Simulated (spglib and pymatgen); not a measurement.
Simulated powder pattern, Co Kα, λ = 1.79026 Å (kinematic, ideal powder, no thermal factors, no anomalous dispersion; the 14 strongest lines at most, above 1 %, up to 2θ = 90°):

| 2θ (°) | I/Imax (%) |
|---|---|
| 22.89 | 4.6 |
| 26.49 | 2.4 |
| 37.82 | 2.0 |
| 44.67 | 2.6 |
| 46.77 | 100 |
| 54.55 | 48 |
| 59.92 | 1.2 |
| 61.65 | 1.1 |
| 80.80 | 33 |
| 85.35 | 1.0 |

**Question.** To which candidate does the pattern belong?
A. CuI, P4/nmm, origin choice 1 (No. 129), a = b = 4.0902 Å, c = 6.5515 Å, α = β = γ = 90.00°
B. CuPt7, Fm-3m (No. 225), a = b = c = 7.8128 Å, α = β = γ = 90.00°
C. Ge2Pt, Pnnm (No. 58), a = 5.7411 Å, b = 6.2216 Å, c = 2.9888 Å, α = β = γ = 90.00°
D. CuI, P-3m1 (No. 164), a = b = 4.1286 Å, c = 7.4781 Å, α = β = 90.00°, γ = 120.00°

**Answer.** B, CuPt7, Fm-3m (No. 225), a = b = c = 7.8128 Å, α = β = γ = 90.00°

Other candidates: CuI, DFT-relaxed, Materials Project mp-570081; CuI, DFT-relaxed, Materials Project mp-22863; Ge2Pt, DFT-relaxed, Materials Project mp-1543.

The structure is the DFT-relaxed one (GGA, GGA+U or r2SCAN) of Materials Project entry mp-12608. Analysis: spglib and pymatgen, 0.01 Å.
